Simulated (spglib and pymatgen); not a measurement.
Space group P4₁2₁2 (No. 92); a = b = 5.0408 Å, c = 8.4347 Å, α = β = γ = 90.00°

```json
[
 {"atom": "Sn", "site": "4a", "symmetry": "..2", "x": "0.0109", "y": "0.0109", "z": "0.5000"},
 {"atom": "F", "site": "8b", "symmetry": "1", "x": "0.1360", "y": "0.2666", "z": "0.1632"}
]
```

All F atoms are moved by 0.15 Å along [100], the rest is kept.

Which space group has the crystal after this change?

Monoclinic, point group 2 (order 2, from 8), Pearson symbol mP12. Sites in one of the equivalent settings:

Space group P2₁ (No. 4); a = 5.0408 Å, b = 5.0408 Å, c = 8.4347 Å, α = 90.00°, β = 90.00°, γ = 90.00°

```tsv
atom	site	symmetry	x	y	z
Sn	2a	1	0.2391	0.4891	0.8750
Sn	2a	1	0.2609	0.5109	0.3750
F	2a	1	0.3860	0.7368	0.0382
F	2a	1	0.9834	0.3342	0.2118
F	2a	1	0.1140	0.2037	0.5382
F	2a	1	0.4834	0.1063	0.2882
```

The structure is the DFT-relaxed one (GGA, GGA+U or r2SCAN) of Materials Project entry mp-7457. (spglib and pymatgen; tolerance 0.01 Å.)
